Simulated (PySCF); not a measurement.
CH₆O₂Si₂, SMILES O=C(O)[SiH2][SiH3]. Atoms are numbered in the order given.

```xyz
11

O      2.3801    -0.7825     0.1773
C      1.3761    -0.1400     0.0125
O      1.3373     1.2003     0.1968
Si    -0.3400    -0.8333    -0.5439
Si    -1.9788     0.5783     0.3289
H      2.2325     1.4791     0.4603
H     -0.3439    -0.8316    -2.0350
H     -0.4372    -2.2326    -0.0476
H     -1.7819     0.6994     1.8025
H     -1.8590     1.9225    -0.3029
H     -3.3423     0.0306     0.0649
```
Charge 0, spin multiplicity 1.

Coordinates come from a ωB97X-D3(BJ)/def2-SVP optimisation. Other conformers were not sampled.

Two levels are set side by side: PBE/pcSseg-1 (PySCF) and KT2/pcSseg-1 (PySCF). GIAO shifts against H2O (¹⁷O), TMS (²⁹Si), TMS (¹H), TMS (¹³C) at the same level; non-relativistic, no solvent, atoms listed together averaged. Differences are taken from unrounded values.

```
quantity                 KT2
--------------------  ------
δ(¹⁷O) of O1 (ppm)     491.3
δ(¹³C) of C2 (ppm)     169.8
δ(¹⁷O) of O3 (ppm)     251.5
δ(²⁹Si) of Si4 (ppm)   -82.8
δ(²⁹Si) of Si5 (ppm)  -109.3
δ(¹H) of H6 (ppm)       6.12
```

### Question
What does PBE give, and how far is it from KT2? (Estimate from the structure and the level; the computed values follow.)

### Answer

```json
[
 {"quantity": "δ(¹⁷O) of O1 (ppm)", "PBE": "519.2", "PBE minus KT2": "27.9"},
 {"quantity": "δ(¹³C) of C2 (ppm)", "PBE": "178.9", "PBE minus KT2": "9.1"},
 {"quantity": "δ(¹⁷O) of O3 (ppm)", "PBE": "264.5", "PBE minus KT2": "13.0"},
 {"quantity": "δ(²⁹Si) of Si4 (ppm)", "PBE": "-84.0", "PBE minus KT2": "-1.2"},
 {"quantity": "δ(²⁹Si) of Si5 (ppm)", "PBE": "-112.0", "PBE minus KT2": "-2.6"},
 {"quantity": "δ(¹H) of H6 (ppm)", "PBE": "6.31", "PBE minus KT2": "0.18"}
]
```

Rough cost on one machine, each run with all the roots and properties that it gave: KT2 against PBE within a factor of 2.
